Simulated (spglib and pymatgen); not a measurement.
# BaAu2: one structure

Space group P6/mmm (No. 191); a = b = 4.8604 Å, c = 4.2141 Å, α = β = 90.00°, γ = 120.00°

```csv
atom,site,symmetry,x,y,z
Ba,1a,6/mmm,0.0000,0.0000,0.0000
Au,2d,-6m2,0.3333,0.6667,0.5000
```

**Question.** Compute the powder pattern for Mo Kα radiation (λ = 0.71073 Å).

**Answer.** Simulated powder pattern, Mo Kα, λ = 0.71073 Å (kinematic, ideal powder, no thermal factors, no anomalous dispersion; the 30 strongest lines at most, above 1 %, up to 2θ = 45°):

```tsv
2θ (°)	I/Imax (%)	hkl
9.67	24	(0001)
9.69	4.3	(1 0 -1 0)
13.71	100	(1 0 -1 1)
16.82	77	(1 1 -2 0)
19.42	18	(0002)
19.44	28	(1 1 -2 1)+(2 0 -2 0)
21.74	1.3	(1 0 -1 2)
21.76	30	(2 0 -2 1)
25.80	48	(1 1 -2 2)
27.63	30	(2 1 -3 1)
29.31	1.4	(0003)
29.34	16	(3 0 -3 0)
30.94	11	(1 0 -1 3)
30.96	7.3	(3 0 -3 1)
33.98	5.5	(1 1 -2 3)
34.01	10	(2 2 -4 0)
35.41	7.1	(2 0 -2 3)
35.43	18	(3 0 -3 2)
35.44	5.2	(2 2 -4 1)+(3 1 -4 0)
36.83	12	(3 1 -4 1)
39.43	2.2	(0004)
39.45	10.0	(2 1 -3 3)
39.46	13	(2 2 -4 2)
40.74	4.5	(4 0 -4 1)
41.95	2.8	(3 0 -3 3)
43.14	9.6	(1 1 -2 4)
44.36	6.7	(3 2 -5 1)
```

Coordinates from mp-30363 of the Materials Project (computed, not measured). Worked out with spglib and pymatgen to 0.01 Å.
